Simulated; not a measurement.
Input (wB97X-V/def2-TZVP):

Input for the program:
```yaml
crystal:
  periodic: [false, false, false]
  atoms:
    - {symbol: Al, position_ang: [-0.00000000, -0.00000000, -0.68384703]}
    - {symbol: F, position_ang: [0.00000000, 0.00000000, 0.98777904]}
basis:
  gaussian:
    orbitals: def2-TZVP
hamiltonian:
  xc: {name: wB97X-V}
relax: {f_tol: 0.003, max_steps: 100}
```

Output:

```
Functional definition: wB97X-V
integrals: 0.02 GiB planned
415 factors; their error is unknown
integrals: 0.05 GiB planned
110 factors; integrals over basis functions are off by at most 3.7e-5 eV
mean field: 0.18 GiB planned
mean field evaluation 1: about -9311.9829 eV, gradient 4.0e1 eV
mean field evaluation 2: about -9310.3040 eV, gradient 5.7e1 eV
mean field evaluation 4: about -9314.6328 eV, gradient 3.4e-1 eV
mean field evaluation 8: about -9314.6487 eV, gradient 5.5e-2 eV
mean field -9314.64869541 eV, -342.3070258608 hartree, gradient 4.9e-5 eV, S^2 0.000000; 0 other end points of the search recorded, 0 dependent functions left out
the calculation of the forces begins
reference -9314.64869421 eV, -342.3070258164 hartree; 11, 11 occupied and 57, 57 virtual orbitals, 415 factors
relax step   1: F+E_penalty+E_count = -9314.64869541 eV  Δ(F+E_penalty+E_count) = +0.000e0 eV  max|allowed force component| = 7.059e-2 eV/Å  Δτ_max = 0.0000 Å  (25 SCF iters, accepted)
these checks for a lower state are left out or cut short: starts, cluster_reference, orbital_swaps, neighbouring_geometries, increment
integrals: 0.02 GiB planned
415 factors; their error is unknown
integrals: 0.05 GiB planned
110 factors; integrals over basis functions are off by at most 3.7e-5 eV
mean field: 0.18 GiB planned
mean field evaluation 16: about -9314.6337 eV, gradient 5.3e-2 eV
mean field -9314.64875510 eV, -342.3070280542 hartree, gradient 3.8e-5 eV, S^2 0.000000; 0 other end points of the search recorded, 0 dependent functions left out
the calculation of the forces begins
reference -9314.64875389 eV, -342.3070280099 hartree; 11, 11 occupied and 57, 57 virtual orbitals, 415 factors
relax step   2: F+E_penalty+E_count = -9314.64875510 eV  Δ(F+E_penalty+E_count) = -5.969e-5 eV  max|allowed force component| = 4.460e-2 eV/Å  Δτ_max = 0.0005 Å  (18 SCF iters, accepted)
these checks for a lower state are left out or cut short: starts, cluster_reference, orbital_swaps, neighbouring_geometries, increment
integrals: 0.02 GiB planned
415 factors; their error is unknown
integrals: 0.05 GiB planned
110 factors; integrals over basis functions are off by at most 3.7e-5 eV
mean field: 0.18 GiB planned
mean field -9314.64879454 eV, -342.3070295036 hartree, gradient 7.4e-5 eV, S^2 0.000000; 0 other end points of the search recorded, 0 dependent functions left out
the calculation of the forces begins
reference -9314.64879333 eV, -342.3070294592 hartree; 11, 11 occupied and 57, 57 virtual orbitals, 415 factors
relax step   3: F+E_penalty+E_count = -9314.64879454 eV  Δ(F+E_penalty+E_count) = -3.944e-5 eV  max|allowed force component| = 2.652e-4 eV/Å  Δτ_max = 0.0009 Å  (19 SCF iters, accepted)
integrals: 0.02 GiB planned
415 factors; their error is unknown
integrals: 0.05 GiB planned
110 factors; integrals over basis functions are off by at most 3.7e-5 eV
mean field: 0.18 GiB planned
mean field evaluation 32: about -9314.6336 eV, gradient 1.4e-1 eV
mean field -9314.64879454 eV, -342.3070295036 hartree, gradient 7.4e-5 eV, S^2 0.000000; 1 other end points of the search recorded, 0 dependent functions left out
the calculation of the forces begins
reference -9314.64879333 eV, -342.3070294592 hartree; 11, 11 occupied and 57, 57 virtual orbitals, 415 factors
Total energy: -9314.64879333 eV, -342.3070294592 hartree
Atom 0 at    -0.000000     0.000000    -0.682441 Å, force    -0.000000    -0.000000    -0.000265 eV/Å
Atom 1 at     0.000000    -0.000000     0.986373 Å, force     0.000000    -0.000000     0.000265 eV/Å
Dipole moment:     0.000000     0.000000    -0.278886 e Å
```
